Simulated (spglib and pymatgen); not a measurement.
# Hf₂Nb₃Ge₄: a form to analyse

An unreduced description of a crystal follows.

```
Hf2Nb3Ge4
1.0
    0.00000    13.21238     0.00000
    6.80383    13.21238     0.00000
    6.80383    13.21238    -6.94892
Ge Hf Nb
16 8 12
Direct
  0.54891   0.82562   0.23649
  0.96166   0.39204   0.04724
  0.62875   0.90244   0.65967
  0.84766   0.70436   0.34892
  0.11492   0.69901   0.08701
  0.04891   0.90244   0.65967
  0.26041   0.27078   0.15967
  0.12875   0.82562   0.23649
  0.34766   0.00604   0.54724
  0.19440   0.61953   0.58701
  0.76041   0.19396   0.73649
  0.68057   0.27078   0.15967
  0.18057   0.19396   0.73649
  0.61492   0.47687   0.80915
  0.69440   0.39739   0.30915
  0.46166   0.09036   0.84892
  0.50759   0.71173   0.02260
  0.30173   0.38467   0.37356
  0.98369   0.38467   0.37356
  0.80173   0.73563   0.52260
  0.82563   0.71173   0.02260
  0.48369   0.73563   0.52260
  0.00759   0.36077   0.87356
  0.32563   0.36077   0.87356
  0.93899   0.05589   0.03200
  0.82009   0.88922   0.69163
  0.68711   0.05589   0.03200
  0.18711   0.72373   0.86416
  0.62221   0.37267   0.53200
  0.87033   0.04051   0.36416
  0.43899   0.72373   0.86416
  0.98923   0.20718   0.70453
  0.32009   0.87632   0.20453
  0.48923   0.22008   0.19163
  0.37033   0.37267   0.53200
  0.12221   0.04051   0.36416
```

**Question.** Find the space group, the conventional cell and the occupied Wyckoff positions.

**Answer.** Orthorhombic, point group mmm, Pearson symbol oP36; the primitive cell holds 36 atoms. Sites, in one of the equivalent choices of origin:

Space group Pnma (No. 62); a = 6.8038 Å, b = 13.2124 Å, c = 6.9489 Å, α = β = γ = 90.00°

| atom | site | symmetry | x | y | z |
|---|---|---|---|---|---|
| Hf | 8d | 1 | 0.0119 | 0.5910 | 0.1755 |
| Nb | 8d | 1 | 0.1584 | 0.1241 | 0.3339 |
| Nb | 4c | .m. | 0.3346 | 0.2500 | 0.0064 |
| Ge | 8d | 1 | 0.3158 | 0.0399 | 0.0384 |
| Ge | 4c | .m. | 0.4603 | 0.2500 | 0.3889 |
| Ge | 4c | .m. | 0.1930 | 0.2500 | 0.6508 |

The structure is the DFT-relaxed one (GGA, GGA+U or r2SCAN) of Materials Project entry mp-672696. (spglib and pymatgen; tolerance 0.01 Å.)
